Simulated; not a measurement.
# Dielectric function and optical constants of NaScTe2

Wanted: where NaScTe2 starts to absorb, how strongly, and its refractive index.

Main program and level: unnamed code; DFT, LDA, plane-wave PAW, default files, scalar-relativistic, independent-particle optical response without local fields.

**1. Starting point**

The structure is trigonal, space group R-3m (No. 166). Conventional cell: a = 4.222 Å, b = 4.222 Å, c = 22.534 Å, α = 90.00°, β = 90.00°, γ = 120.00°. Nearest to Te lie 3 Sc at 2.95 Å and 3 Na at 3.22 Å. Sc has 6 Te at 2.95 Å nearest. Nearest to Na lie 6 Te at 3.22 Å. Farther neighbours and most contacts between anions are not listed.

As a file:

```cif
data_structure
_symmetry_space_group_name_H-M 'R-3m:H'
_symmetry_Int_Tables_number 166
_cell_length_a 4.2217
_cell_length_b 4.2217
_cell_length_c 22.5344
_cell_angle_alpha 90.000
_cell_angle_beta 90.000
_cell_angle_gamma 120.000
_cell_volume 347.82
loop_
_atom_site_label
_atom_site_type_symbol
_atom_site_symmetry_multiplicity
_atom_site_Wyckoff_symbol
_atom_site_fract_x
_atom_site_fract_y
_atom_site_fract_z
_atom_site_occupancy
Te1 Te 6 c 0.66667 0.33333 0.09323 1
Sc1 Sc 3 b 0.33333 0.66667 0.16667 1
Na1 Na 3 a 0.00000 0.00000 0.00000 1
```

**2. Ground state and bands**

First the ground state: is it a metal or has it a gap?

This step: DFT, LDA, plane-wave PAW, default files, scalar-relativistic, ground state.

The input, input.yaml:

```yaml
crystal:
  lattice:
    - [2.1108501197, 1.2186998848, 7.51147]
    - [-2.1108501197, 1.2186998848, 7.51147]
    - [0.0, -2.4373997696, 7.51147]
  atoms:
    - { symbol: Te, position: [0.7599, 0.7599, 0.7599] }
    - { symbol: Te, position: [0.2401, 0.2401, 0.2401] }
    - { symbol: Sc, position: [0.5, 0.5, 0.5] }
    - { symbol: Na, position: [0.0, 0.0, 0.0] }
kpoints:
  mp_grid: { grid: [7, 7, 7] }
  band_path:
    path:
      - [[0.0, 0.0, 0.0], [0.5, 0.0, 0.0], [0.5, 0.18421567, -0.18421567]]
      - [[0.81578433, 0.5, 0.18421567], [0.5, 0.5, 0.5], [0.0, 0.0, 0.0], [0.34210783, 0.0, -0.34210783]]
      - [[0.65789217, 0.34210783, 0.0], [0.5, 0.5, 0.0], [0.65789217, 0.65789217, 0.18421567], [0.5, 0.5, 0.5]]
      - [[0.5, 0.0, 0.0], [0.81578433, 0.34210783, 0.34210783]]
    npoints: 5
scf:
  occupations: { method: fermi_dirac, width: 0.05 }
  n_extra_bands: 8
hamiltonian:
  xc: lda
  pseudopotentials: { kind: paw }
output:
  forces: true
  stress: true
  populations: true
  write_bands: true
```

The run is started by

```bash
$ dft run input.yaml --threads 4 --pin off --max-ram 8192MiB --backend cpu --events-out ev --progress --plain --runs-dir out
```

Numbers of over 12 decimals in the logs are rounded to 6 here.

Log:

```text
basis.fft_grid_basis auto: the FFT boxes are laid along the combinations [[1, 0, -1], [0, 1, -1], [0, 0, 1]] of the cell's own vectors, 4.222, 4.222 and 7.897 Å long. The dense box has 30×30×54 points. Along the cell's own vectors, as sized, it would have 54×54×54, 3.24 times as many. Of the 12 symmetry operations that the crystal satisfies within crystal.symmetry.tolerance (time reversal apart; of a slab, those that [...]
scf.n_extra_bands = 8 over 26 filled bands (N_el = 52.0): the run solves 34 bands
Engine: dft, x86_64-unknown-linux-gnu
Pseudopotentials: kind: paw
Pseudopotential: Te, paw, valence charge 16, recommended cutoff 420 eV (normal), Te.paw
Pseudopotential: Sc, paw, valence charge 11, recommended cutoff 420 eV (normal), Sc.paw
Pseudopotential: Na, paw, valence charge 9, recommended cutoff 420 eV (normal), Na.paw
Functional definition: SPW92
  exchange = slater_x
  correlation = pw_c
Crystal: 4 atoms, lattice volume = 115.939 Å³
Basis set: ecut = 420 eV, 2239 PW (Γ), FFT grids on a1−a3, a2−a3, a3
Bands: 34, of which v1, the nominal top of the filled ones, is band 26 counted from 1 (25 counted from 0)
Symmetry: 12 space group operations
Space group: R-3m (ITA 166), of the structure as read, at distance tolerance 4.9e-5 Å
k-points: 44 of 343
Non-local potential: Te, projectors of the file, l = 0: 2, l = 1: 2, l = 2: 2, l = 3: 2
Non-local potential: Sc, projectors of the file, l = 0: 3, l = 1: 2, l = 2: 3, l = 3: 1
Non-local potential: Na, projectors of the file, l = 0: 3, l = 1: 2, l = 2: 1
PAW form: soft (Blöchl's): semilocal exchange-correlation on the pseudo side does not see the compensation charge
PAW frozen core: Te, regenerated for the run's functional, and the local potential with it (the file was generated under x = pbe(κ = 0.804, μ = 0.219515), c = pbe(β = 0.066725))
PAW frozen core: Sc, regenerated for the run's functional, and the local potential with it (the file was generated under x = pbe(κ = 0.804, μ = 0.219515), c = pbe(β = 0.066725))
PAW frozen core: Na, regenerated for the run's functional, and the local potential with it (the file was generated under x = pbe(κ = 0.804, μ = 0.219515), c = pbe(β = 0.066725))
PAW one-centre angular grid: Te, 590 points (default); XC on 64 Gauss nodes
PAW one-centre angular grid: Sc, 590 points (default); XC on 64 Gauss nodes
PAW one-centre angular grid: Na, 110 points (default); XC on 64 Gauss nodes
Initial density: superposition of atomic densities (neutral atoms: chi_scale 0, normalization atom), corrected by the library's trained network
Initial wavefunctions: pseudopotential atomic-orbital guess
Functional: x = slater, c = lda
SCF iter   1: F=—  HF=-17214.768618 eV  |F-HF|=—  |Δ(HF+E_count)|=         —  Δρ=5.26e-3  dr2=1.28e-2  ethr=1.77e-3  ⟨swp⟩=6.5  Hψ=6398  notcnv=0  defer=2
preconditioner: auto → Resta (q_TF=auto, 2.387 Å⁻¹)  ε∞=4.5  [insulator: Δε(μ)=0.603 eV  Ē_g=7.359 eV  σ=0.050 eV  W_gap=0.99  n_scr=28 (ndim 8)  ℏωp=13.8 eV  f_vac=0.029  D(μ)=0.00/eV (n_scr^D=0)  ε∞_Penn≈4.5]
SCF iter   2: F=—  HF=-17214.761990 eV  |F-HF|=—  |Δ(HF+E_count)|=   6.63e-3  Δρ=2.27e-3  dr2=2.86e-3  ethr=2.45e-5  ⟨swp⟩=2.0  Hψ=3230  notcnv=0  defer=15
SCF iter   3: F=—  HF=-17214.761816 eV  |F-HF|=—  |Δ(HF+E_count)|=   1.74e-4  Δρ=7.52e-4  dr2=5.24e-4  ethr=5.49e-6  ⟨swp⟩=3.0  Hψ=2681  notcnv=0  defer=15
SCF iter   4: F=—  HF=-17214.761827 eV  |F-HF|=—  |Δ(HF+E_count)|=   1.05e-5  Δρ=3.06e-4  dr2=1.63e-4  ethr=1.01e-6  ⟨swp⟩=2.0  Hψ=2042  notcnv=0  defer=15
SCF iter   5: F=—  HF=-17214.761817 eV  |F-HF|=—  |Δ(HF+E_count)|=   9.42e-6  Δρ=5.95e-5  dr2=7.10e-6  ethr=3.14e-7  ⟨swp⟩=1.5  Hψ=1475  notcnv=0  defer=15
SCF iter   6: F=—  HF=-17214.761818 eV  |F-HF|=—  |Δ(HF+E_count)|=   1.78e-7  Δρ=2.06e-5  dr2=7.05e-7  ethr=1.37e-8  ⟨swp⟩=2.0  Hψ=1653  notcnv=0  defer=15
SCF iter   7: F=-17214.761818 eV  HF=-17214.761818 eV  |F-HF|=3.35e-9  |Δ(HF+E_count)|=   2.38e-8  Δρ=4.04e-6  dr2=2.87e-8  ethr=1.92e-10  ⟨swp⟩=9.5  Hψ=6226  notcnv=0
SCF 1 converged in 7 iterations: F = -17214.761818 eV  dr2 = 2.87e-8
  greatest PAW one-centre occupation: 0.999 electrons in one spin orbital (limit 2), on the Na atom at site 3 (counted from 0), in its partial waves of l = 0
NSCF: frozen V_eff on 49 k-points
SCF converged after 7 iterations
Free energy (F): -17214.761818 eV
Harris-Foulkes:  -17214.761818 eV  (|F-HF|=3.35e-9)
Internal energy: -17214.761719 eV  (E = F + TS)
E sigma→0 (E₀):  -17214.761768 eV
Entropy (-TS):   -0.000098 eV (-0.025 meV/atom)
Fermi energy:    7.442889 eV
--- Per-component energies (eV) ---
  E_band       = -932.498294
  E_kinetic    = 745.235153
  E_local      = -4885.628455  (includes V_loc(G=0)·N_el)
  E_nonlocal   = -407.219793
  E_hartree    = 2464.160220
  E_xc         = -390.038196
  E_vxc        = -389.373469  (∫ρ·V_xc dr)
  E_paw        = -10175.311464  (= ΣΔE_a)
  E_vpaw       = -923.830725  (= ΣTr[D̂ρ^β])
  E_aug_tail   = -0.000377  (compensation charges beyond the density's cutoff)
  E_ewald      = -4567.761944
  E_core_change = 1.803135  (= ΣΔE_core)
  E_smearing   = -0.000098  (= −TS)
  E_closure    = -0.000000  (closes the sum)
  Σ components = -17214.761818   (vs F -17214.761818, Δ=0.00e0)
--- Forces (eV/Å), atoms counted from 1 ---
  atom   1  Te     0.00000000    -0.00000000     0.23431739
  atom   2  Te    -0.00000000     0.00000000    -0.23431739
  atom   3  Sc     0.00000000     0.00000000     0.00000000
  atom   4  Na    -0.00000000     0.00000000     0.00000000
  max |Σ_I F_I| component: 5.55e-17 eV/Å
--- Stress (GPa, compression-positive) ---
       -3.000004       0.000000       0.000000
        0.000000      -3.000004      -0.000000
        0.000000      -0.000000      -2.942395
  P = ⅓ Tr σ = -2.9808 GPa (-29.808 kbar)
--- Band table (eV; the first three rows and the last of 44) ---
  k-point 0: bands = [... 22 lower, 5.4770, 6.6186, 7.1592, 7.1592, 8.2888, 8.2888, 8.3778, 10.0070, ... 4 higher]
  k-point 1: bands = [... 22 lower, 5.4849, 5.9917, 6.6727, 6.7336, 8.2610, 8.5928, 8.6376, 9.6264, ... 4 higher]
  k-point 2: bands = [... 22 lower, 4.5327, 5.4810, 6.1380, 6.1831, 8.0771, 8.9036, 8.9494, 9.6027, ... 4 higher]
  k-point 43: bands = [... 22 lower, 5.5260, 5.7807, 6.0213, 6.6500, 8.2496, 8.6149, 8.9607, 9.5459, ... 4 higher]
--- Löwdin populations: 4 sites ---
  site symbol       q [e]
     0     Te     16.5908
     1     Te     16.5908
     2     Sc     10.2902
     3     Na      8.3900
  spilling = 0.002659 (of n_electrons = 52.000000)
```

Elapsed: 4.8 s, on 4 threads of Intel Xeon at 2.70GHz, shared host; peak memory 0.53 GiB; 16 s of CPU time.

Read-outs, printed or worked out from the files:

```
free energy                  : -17214.7618 eV
Fermi energy                 : 7.443 eV
gap by band count            : 0.5970 eV
electrons                    : 52
symmetry operations          : 12
pressure                     : -2.981 GPa
volume                       : 115.9 Å³
gap on the path              : 0.5800 eV
least direct gap on the path : 1.130 eV
```

There is a gap, 0.58 eV on the path, so no carriers' term is needed. The cell is left with a pressure of -3.0 GPa and forces up to 0.23 eV/Å, as it stands unrelaxed at this level.

The electronic bands at the labelled points (eV, zero at the Fermi level; v1 is the highest filled band, c1 the lowest empty one):

| point | v4 | v3 | v2 | v1 | c1 | c2 | c3 | c4 |
| --- | --- | --- | --- | --- | --- | --- | --- | --- |
| Γ | -1.97 | -0.82 | -0.28 | -0.28 | 0.85 | 0.85 | 0.94 | 2.56 |
| 0.40 of the way | -2.10 | -1.96 | -0.95 | -0.91 | 0.74 | 1.28 | 1.35 | 2.11 |
| L | -2.60 | -2.28 | -2.02 | -1.57 | 0.52 | 1.49 | 1.58 | 2.56 |
| 0.40 of the way | -2.71 | -2.35 | -2.16 | -2.06 | 0.89 | 1.51 | 1.52 | 2.08 |
| B1 | -3.29 | -2.66 | -2.09 | -1.99 | 1.08 | 1.37 | 1.52 | 2.17 |
| jump to B | -3.29 | -2.66 | -2.09 | -1.99 | 1.08 | 1.37 | 1.52 | 2.17 |
| 0.40 of the way | -2.43 | -2.21 | -1.97 | -1.43 | 0.98 | 1.01 | 1.64 | 2.25 |
| Z | -1.93 | -1.93 | -0.39 | -0.39 | 0.85 | 0.85 | 1.17 | 2.89 |
| 0.60 of the way | -1.95 | -1.40 | -0.32 | -0.32 | 0.85 | 0.85 | 1.08 | 2.82 |
| Γ | -1.97 | -0.82 | -0.28 | -0.28 | 0.85 | 0.85 | 0.94 | 2.56 |
| 0.60 of the way | -3.18 | -2.39 | -1.91 | -1.52 | 1.01 | 1.41 | 1.57 | 1.75 |
| X | -3.43 | -2.65 | -2.11 | -2.01 | 1.09 | 1.41 | 1.51 | 2.12 |
| jump to Q | -3.43 | -2.65 | -2.11 | -2.01 | 1.09 | 1.41 | 1.51 | 2.12 |
| 0.60 of the way | -2.33 | -2.20 | -1.93 | -1.91 | 0.58 | 1.47 | 1.54 | 2.47 |
| F | -2.02 | -1.98 | -1.93 | -1.69 | 0.30 | 1.49 | 1.58 | 2.40 |
| 0.40 of the way | -2.04 | -1.99 | -1.93 | -1.68 | 0.30 | 1.49 | 1.58 | 2.43 |
| P1 | -2.15 | -2.03 | -1.95 | -1.66 | 0.34 | 1.49 | 1.58 | 2.59 |
| 0.40 of the way | -2.46 | -1.91 | -1.55 | -1.34 | 0.49 | 1.43 | 1.56 | 2.08 |
| Z | -1.93 | -1.93 | -0.39 | -0.39 | 0.85 | 0.85 | 1.17 | 2.89 |
| jump to L | -2.60 | -2.28 | -2.02 | -1.57 | 0.52 | 1.49 | 1.58 | 2.56 |
| 0.40 of the way | -2.50 | -2.22 | -2.00 | -1.59 | 0.48 | 1.49 | 1.58 | 2.57 |
| P | -2.15 | -2.03 | -1.95 | -1.66 | 0.34 | 1.49 | 1.58 | 2.59 |

**3. Spectrum**

With the density converged, the vertical transitions are summed over the zone.

This step: DFT, LDA, plane-wave PAW, default files, scalar-relativistic, independent-particle optical response without local fields.

input.yaml, the sections that differ from step 2:

```yaml
kpoints:
  mp_grid: { grid: [7, 7, 7] }
scf:
  occupations: { method: fixed }
output:
  optics:
    e_range: [0, 14]
    de: 0.05
    sigma: 0.1
    nscf_kmesh: { grid: [6, 6, 6] }
    bands: { spectra_wanted_up_to: 14 }
# crystal, hamiltonian: as in step 2
```

Log:

```text
[...]
Crystal: 4 atoms, lattice volume = 115.939 Å³
Basis set: ecut = 420 eV, 2239 PW (Γ), FFT grids on a1−a3, a2−a3, a3
Bands: 32, of which v1, the nominal top of the filled ones, is band 26 counted from 1 (25 counted from 0)
Symmetry: 12 space group operations
[...]
k-points: 44 of 343
[...]
SCF iter   1: F=—  HF=-17214.768776 eV  |F-HF|=—  |Δ(HF+E_count)|=         —  Δρ=5.26e-3  dr2=1.28e-2  ethr=1.77e-3  ⟨swp⟩=5.0  Hψ=5241  notcnv=0  defer=152
[...]
SCF iter  10: F=-17214.761805 eV  HF=-17214.761805 eV  |F-HF|=0.00e0  |Δ(HF+E_count)|=  3.64e-12  Δρ=8.17e-8  dr2=7.19e-12  ethr=1.00e-12  ⟨swp⟩=9.3  Hψ=5587  notcnv=0
SCF 1 converged in 10 iterations: F = -17214.761805 eV  dr2 = 7.19e-12
[...]
NSCF: frozen V_eff on 32 k-points
[...]
output.optics: what the bands over the 63 summed would add to eps1, eps2 and the energy-loss function is held between a lower and an upper bound (9 Lanczos steps). eps1, eps2 and their loss function (loss_summed_bands) are given on every row as the summed bands alone make them. Along an axis, on a row where the two bounds hold the loss function to about 1 % of the greater of itself and 0.5 % of |1/eps|, its cell (loss_completed) is given, with the completed eps1 and eps2 that it is formed of (a cell that is left empty reads nan in the table and null in the record). The two bounds hold it so along every axis on all 281 rows up to 14.000 eV. [rest of the remark cut]
SCF converged after 10 iterations
Free energy (F): -17214.761805 eV
[...]
Internal energy: -17214.761805 eV  (E = F + TS)
E sigma→0 (E₀):  -17214.761805 eV
Fermi energy:    7.159239 eV
[...]
--- Band table (eV; the first three rows and the last of 44) ---
  k-point 0: bands = [... 22 lower, 5.4769, 6.6186, 7.1592, 7.1592, 8.2886, 8.2886, 8.3777, 10.0070, ... 2 higher]
  k-point 1: bands = [... 22 lower, 5.4848, 5.9917, 6.6727, 6.7336, 8.2609, 8.5927, 8.6375, 9.6263, ... 2 higher]
  k-point 2: bands = [... 22 lower, 4.5327, 5.4810, 6.1380, 6.1831, 8.0770, 8.9034, 8.9493, 9.6026, ... 2 higher]
  k-point 43: bands = [... 22 lower, 5.5260, 5.7807, 6.0212, 6.6500, 8.2495, 8.6148, 8.9606, 9.5458, ... 2 higher]
```

It took 48 s on 4 threads; peak memory 1.3 GiB.

Read-outs, printed or worked out from the files:

* electronic dielectric constant ε∞, mean over x, y and z (by symmetry where fewer were run): 11.02
* absorption onset, first axis (α over 10⁴ cm⁻¹, or the direct gap if that lies higher): 1.129 eV
* main peak of Im epsilon, first axis: 2.026 eV
* photocurrent from vertical transitions in a film 500 nm thick on a perfect mirror (two passes), AM1.5G, no front reflection, all carriers collected: 43.33 mA/cm²
* least direct gap on the mesh: 1.129 eV
* bands summed: 63
* spectra valid up to: 20.62 eV
* program's estimate of the k-sum error in Im epsilon: 0.14 %
* electrons in the f-sum: 25.88

The Im ε has structure finer than the step of the table below, so its rows give means over 0.5 eV, whole bins alone (the curve runs from 0 to 14 eV). Peaks (eV: height): E ∥ x or y 2.05: 17.1, 3.15: 11.8, 5.95: 6.74; E ∥ z 3.45: 13.3, 4.75: 10.0, 5.85: 12.6.

The Im ε by photon energy; means over each step:

| photon energy (eV) | E ∥ x or y | E ∥ z |
| --- | --- | --- |
| 0.5 | 0 | 0 |
| 1.0 | 1.15 | 0.0100 |
| 1.5 | 9.45 | 1.00 |
| 2.0 | 13.8 | 5.64 |
| 2.5 | 5.96 | 5.57 |
| 3.0 | 9.27 | 7.62 |
| 3.5 | 11.3 | 11.2 |
| 4.0 | 9.06 | 7.87 |
| 4.5 | 8.23 | 8.41 |
| 5.0 | 5.31 | 8.58 |
| 5.5 | 4.64 | 9.24 |
| 6.0 | 6.50 | 10.5 |
| 6.5 | 5.72 | 5.02 |
| 7.0 | 6.26 | 3.54 |
| 7.5 | 4.41 | 3.31 |
| 8.0 | 3.71 | 3.16 |
| 8.5 | 2.74 | 2.95 |
| 9.0 | 2.26 | 2.36 |
| 9.5 | 1.95 | 2.13 |
| 10.0 | 1.53 | 1.83 |
| 10.5 | 1.26 | 1.45 |
| 11.0 | 0.934 | 0.979 |
| 11.5 | 0.815 | 0.940 |
| 12.0 | 0.805 | 0.766 |
| 12.5 | 0.655 | 0.619 |
| 13.0 | 0.471 | 0.481 |
| 13.5 | 0.445 | 0.464 |

Re ε against photon energy:

| photon energy (eV) | E ∥ x or y | E ∥ z |
| --- | --- | --- |
| 0.0 | 12.1 | 8.86 |
| 0.5 | 12.7 | 9.05 |
| 1.0 | 16.0 | 9.77 |
| 1.5 | 15.7 | 12.3 |
| 2.0 | 9.16 | 11.3 |
| 2.5 | 5.24 | 9.49 |
| 3.0 | 9.74 | 11.6 |
| 3.5 | 4.08 | 4.12 |
| 4.0 | 2.68 | 4.42 |
| 4.5 | -0.578 | 4.36 |
| 5.0 | -0.0405 | 1.97 |
| 5.5 | 1.62 | 2.63 |
| 6.0 | 0.985 | -3.49 |
| 6.5 | -0.729 | -4.44 |
| 7.0 | -0.594 | -1.63 |
| 7.5 | -2.30 | -1.63 |
| 8.0 | -1.76 | -1.22 |
| 8.5 | -2.04 | -1.40 |
| 9.0 | -1.50 | -1.34 |
| 9.5 | -1.53 | -1.42 |
| 10.0 | -1.38 | -1.39 |
| 10.5 | -1.18 | -1.33 |
| 11.0 | -0.931 | -0.936 |
| 11.5 | -0.664 | -0.699 |
| 12.0 | -0.488 | -0.600 |
| 12.5 | -0.528 | -0.562 |
| 13.0 | -0.357 | -0.307 |
| 13.5 | -0.236 | -0.180 |
| 14.0 | -0.151 | -0.122 |

(Part 1 of 2 ends here.)

[Logs are printed without paths, hosts, clocks, repeated set-up lines and the standing remarks that a program may print on its own settings, such as how far it seeks lower states.]

[Hosts, paths, dates, database ids (printed as entryN), source tags and the programs' standing remarks are cut or masked in the printed files.]
